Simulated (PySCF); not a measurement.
Gas-phase reaction: 2 GaCl3 + 6 F = 2 GaF3 + 3 Cl2

Computed with PySCF and rigid-rotor harmonic-oscillator thermochemistry at 1 bar. † marks an energy on the PBE0/def2-TZVP geometry and frequencies; other levels use their own. MP2 and CCSD(T) freeze the core. 6-31G* has spherical d functions here. Open shells (unrestricted): F (multiplicity 2, electronic degeneracy 6); the rest are closed-shell singlets. Spin-orbit splitting is ignored; it lowers the true energy and changes the entropy of F. B3LYP is the form with VWN-RPA correlation. Ga: all electrons, no relativistic terms. MP2 isn't extrapolated to the basis-set limit; its ΔH°(298 K) is -1242.3 kJ in def2-SVP and -1419.5 kJ in def2-TZVPP. CCSD(T) isn't extrapolated to the basis-set limit; its ΔH°(298 K) is -1124.3 kJ in def2-SVP and -1282.9 kJ in def2-TZVPP. The harmonic model lacks anharmonicity and excited electronic states, which grow with temperature; levels with a mode under 35 cm⁻¹ are left out.

| level | ΔE electronic, kJ | ΔH°(298 K), kJ | ΔS°(298 K), J/K | ΔG°(1400 K), kJ |
|---|---|---|---|---|
| B3LYP/6-31G* | -1311 | -1303 | -361 | -769 |
| B3LYP/def2-TZVP† | -1345 | -1337 | -361 | -803 |
| CCSD(T)/def2-SVP† | -1133 | -1124 | -361 | -590 |
| CCSD(T)/def2-TZVPP† | -1292 | -1283 | -361 | -749 |
| HF/def2-TZVP† | -512 | -503 | -361 | 31 |
| MP2/def2-SVP† | -1251 | -1242 | -361 | -708 |
| PBE/def2-SVP | -1445 | -1438 | -357 | -910 |
ΔH° is lowest at PBE/def2-SVP and highest at HF/def2-TZVP†. No reference value is set beside these.
